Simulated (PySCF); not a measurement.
Gas-phase reaction: SnH4 → SnH2 + 2 H

Computed with PySCF and rigid-rotor harmonic-oscillator thermochemistry at 1 bar. † marks an energy on the PBE0/def2-TZVP geometry and frequencies; other levels use their own. CCSD(T) freezes the core. Open shells (unrestricted): H (multiplicity 2); the rest are closed-shell singlets. B3LYP is the form with VWN-RPA correlation. Sn: scalar-relativistic def2 core potential, no spin-orbit coupling. SnH2: computed as isolated molecules; such fragments, hydroxides, amides, oligomers or adducts are transient or little studied in the gas. CCSD(T) isn't extrapolated to the basis-set limit; its ΔH°(298 K) is 500.7 kJ in def2-SVP and 523.6 kJ in def2-TZVPP. The harmonic model lacks anharmonicity and excited electronic states, which grow with temperature; levels with a mode under 35 cm⁻¹ are left out.

ΔH° and ΔS° at 298 K: B3LYP/def2-TZVP† 506 kJ, 230 J/K; CCSD(T)/def2-SVP† 501 kJ, 230 J/K; HF/def2-TZVP† 411 kJ, 230 J/K; PBE/def2-SVP 492 kJ, 230 J/K.

**Question.** With the heat capacities included, give log10 K (1 bar) at 500, 1000, 1200, 1400, 2500 K from B3LYP/def2-TZVP†, CCSD(T)/def2-SVP†, HF/def2-TZVP†, PBE/def2-SVP.

**Answer.** 
| T (K) | B3LYP/def2-TZVP† | CCSD(T)/def2-SVP† | HF/def2-TZVP† | PBE/def2-SVP |
|---|---|---|---|---|
| 500 | -40.7 | -40.1 | -30.8 | -39.3 |
| 1000 | -13.9 | -13.6 | -9.0 | -13.2 |
| 1200 | -9.4 | -9.2 | -5.3 | -8.9 |
| 1400 | -6.2 | -6.0 | -2.7 | -5.8 |
| 2500 | 2.2 | 2.3 | 4.2 | 2.4 |
